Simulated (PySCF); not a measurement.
Gas-phase reaction: BH₂ + HF = BH₂F + H

Energies from PySCF, thermal terms from the rigid-rotor harmonic-oscillator model, ideal gas at 1 bar. S°(298 K) at PBE0/def2-TZVP differs from the NASA 1993 table for BH₂ (+14 J/mol/K); whether the harmonic model or the table's entry is off was not settled. † marks an energy on the PBE0/def2-TZVP geometry and frequencies. CCSD(T) freezes the core. Open shells (unrestricted): BH₂ (multiplicity 2), H (multiplicity 2); the rest are closed-shell singlets. BH₂F: computed as isolated molecules; such fragments, hydroxides, amides, oligomers or adducts are transient or little studied in the gas. CCSD(T) isn't extrapolated to the basis-set limit; its ΔH°(298 K) is -168.7 kJ in def2-SVP and -140.5 kJ in def2-TZVPP. The harmonic model lacks anharmonicity and excited electronic states, which grow with temperature; levels with a mode under 35 cm⁻¹ are left out.

ΔH° and ΔS° at 298 K: CCSD(T)/def2-SVP† -169 kJ, -30 J/K; CCSD(T)/def2-TZVPP† -140 kJ, -30 J/K; M06-2X/def2-TZVP† -155 kJ, -30 J/K.

Question: With the heat capacities included, give log10 K (1 bar) at 800, 1000, 1400, 1600, 1800 K from CCSD(T)/def2-SVP†, CCSD(T)/def2-TZVPP†, M06-2X/def2-TZVP†.

Answer: 
```tsv
T (K)	CCSD(T)/def2-SVP†	CCSD(T)/def2-TZVPP†	M06-2X/def2-TZVP†
800	9.4	7.6	8.5
1000	7.2	5.8	6.5
1400	4.8	3.7	4.3
1600	4.0	3.1	3.6
1800	3.5	2.7	3.1
```
